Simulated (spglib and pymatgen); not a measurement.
LiSmO$_{2}$ in P2₁/c

Space group P2₁/c (No. 14); a = 5.685 Å, b = 5.996 Å, c = 5.672 Å, α = γ = 90.00°, β = 102.67°

| atom | site | symmetry | x | y | z |
|---|---|---|---|---|---|
| Li | 4e | 1 | 0.3365 | 0.3611 | 0.3230 |
| Sm | 4e | 1 | 0.7983 | 0.4302 | 0.1960 |
| O | 4e | 1 | 0.5717 | 0.1335 | 0.2953 |
| O | 4e | 1 | 0.0863 | 0.2388 | 0.0169 |

Decompose the zone-centre vibrations into irreducible representations and say which are IR or Raman active.

Point group 2/m, 16 atoms in the primitive cell, 48 modes. Γ = 12Ag + 12Bg + 12Au + 12Bu. Acoustic: Au + 2Bu. IR active: 11Au + 10Bu. Raman active: 12Ag + 12Bg. Silent: none. (Labels as in phonopy's character tables, standard setting.)

Coordinates from mp-7800 of the Materials Project (computed, not measured). Analysis: spglib and pymatgen, 0.01 Å.
